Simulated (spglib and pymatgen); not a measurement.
A powder of Rb2VCl6 is cubic.

Simulated powder pattern, Mo Kα, λ = 0.71073 Å (kinematic, ideal powder, no thermal factors, no anomalous dispersion; the 18 strongest lines at most, above 1 %, up to 2θ = 45°):

```
2θ (°)  I/Imax (%)
------  ----------
7.11            27
11.63           51
14.26          100
16.48           84
20.21           24
21.45          8.1
23.38           57
26.19           14
27.49           39
28.74           19
31.10           15
33.30          8.9
35.39          6.5
36.39           15
37.37           24
41.09           17
42.85          7.6
43.71           11
```

What lattice and cell parameters give these lines?

Centring F, a = 9.921 Å, b = 9.921 Å, c = 9.921 Å, α = 90.00°, β = 90.00°, γ = 90.00°. Lines: 7.11° (111), 11.63° (220), 14.26° (222), 16.48° (400), 20.21° (422), 21.45° (511)+(333), 23.38° (440), 26.19° (620), 27.49° (622), 28.74° (444), 31.10° (642), 33.30° (800), 35.39° (822)+(660), 36.39° (662), 37.37° (840), 41.09° (844), 42.85° (862)+(10 2 0), 43.71° (10 2 2)+(666). The structure behind the pattern has space group Fm-3m (No. 225); the lines alone need not fix it.

The structure is the DFT-relaxed one (GGA, GGA+U or r2SCAN) of Materials Project entry mp-1207222. Analysis: spglib and pymatgen, 0.01 Å.
